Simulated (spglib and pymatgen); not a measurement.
# SrZr$_{4}$(AsO$_{4}$)$_{6}$: a form to analyse

Space group R-3, hexagonal axes (No. 148); a = b = 9.175 Å, c = 24.351 Å, α = β = 90.00°, γ = 120.00°

```csv
atom,site,symmetry,x,y,z
Sr,3b,-3.,0.0000,0.0000,0.5000
Zr,6c,3.,0.0000,0.0000,0.1445
Zr,6c,3.,0.0000,0.0000,0.3535
As,18f,1,0.0037,0.2862,0.2487
O,18f,1,0.0721,0.2125,0.1960
O,18f,1,0.1944,0.0089,0.3092
O,18f,1,0.2135,0.1450,0.0969
O,18f,1,0.1783,0.1701,0.4140
```

Task: Which reflections appear in the electron diffraction pattern down [001]?

Result: one of each Friedel pair, out to 0.44 1/Å (kinematic intensities, thin crystal, no double diffraction; above 0.5 % of the strongest):

```json
[
 {"hkl": "2 -1 0", "g (1/Å)": "0.218", "d (Å)": "4.587", "I (%)": "70"},
 {"hkl": "110", "g (1/Å)": "0.218", "d (Å)": "4.587", "I (%)": "70"},
 {"hkl": "1 -2 0", "g (1/Å)": "0.218", "d (Å)": "4.587", "I (%)": "70"},
 {"hkl": "300", "g (1/Å)": "0.378", "d (Å)": "2.648", "I (%)": "100"},
 {"hkl": "3 -3 0", "g (1/Å)": "0.378", "d (Å)": "2.648", "I (%)": "100"},
 {"hkl": "030", "g (1/Å)": "0.378", "d (Å)": "2.648", "I (%)": "100"},
 {"hkl": "4 -2 0", "g (1/Å)": "0.436", "d (Å)": "2.294", "I (%)": "1.6"},
 {"hkl": "220", "g (1/Å)": "0.436", "d (Å)": "2.294", "I (%)": "1.6"},
 {"hkl": "2 -4 0", "g (1/Å)": "0.436", "d (Å)": "2.294", "I (%)": "1.6"}
]
```

Structure: Materials Project mp-1202083, relaxed with DFT. Analysis: spglib and pymatgen, 0.01 Å.
